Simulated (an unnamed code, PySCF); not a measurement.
Reaction (SMILES): CO[SiH2]OC [dimethoxysilane] + 4 [H][H] (H2) -> 2 C (CH4) + 2 O (H2O) + [SiH4] (SiH4)
Geometries: B3LYP-D3(BJ)/def2-TZVP minima from the unnamed code, one conformer each, not searched for the lowest.

Quantity: energy of full hydrogenation (electronic energy difference), in kcal/mol. Cores are frozen in the correlated levels unless marked. Spin-orbit coupling is left out. Non-relativistic. Basis-set limits of correlation are two-point, X^-3; Hartree-Fock from the larger set. The bracket is a focal-point correction in the basis named.

```csv
level,program,energy of full hydrogenation (kcal/mol)
revPBE/def2-TZVPD,unnamed code,-28.1
r2SCAN-D3(BJ)/def2-TZVPD,unnamed code + dftd3,-18.0
r2SCAN-D4/def2-TZVPD,unnamed code + dftd4,-18.0
B97M-V/def2-TZVPD,unnamed code,___
PBE0/6-31G*,unnamed code,-14.2
BHLYP-D3(BJ)/def2-TZVPD,unnamed code + dftd3,___
TPSSh-D3(BJ)/def2-TZVPD,PySCF + dftd3,-12.9
TPSSh-D4/def2-TZVPD,PySCF + dftd4,-12.1
B2PLYP/def2-TZVPD,unnamed code,-20.5
RPA@PBE/cc-pV(Q+d)Z,unnamed code,___
SCS-MP2/cc-pV(D+d)Z,unnamed code,-23.1
"RI-MP2/CBS(cc-pV(T+d)Z,cc-pV(Q+d)Z)+[CCSD(T)-MP2]/cc-pV(T+d)Z",unnamed code,___
```

Fill in the missing entries.


- B97M-V/def2-TZVPD, energy of full hydrogenation (kcal/mol): -23.7
- BHLYP-D3(BJ)/def2-TZVPD, energy of full hydrogenation (kcal/mol): -20.0
- RPA@PBE/cc-pV(Q+d)Z, energy of full hydrogenation (kcal/mol): -19.2
- RI-MP2/CBS(cc-pV(T+d)Z,cc-pV(Q+d)Z)+[CCSD(T)-MP2]/cc-pV(T+d)Z, energy of full hydrogenation (kcal/mol): -21.5
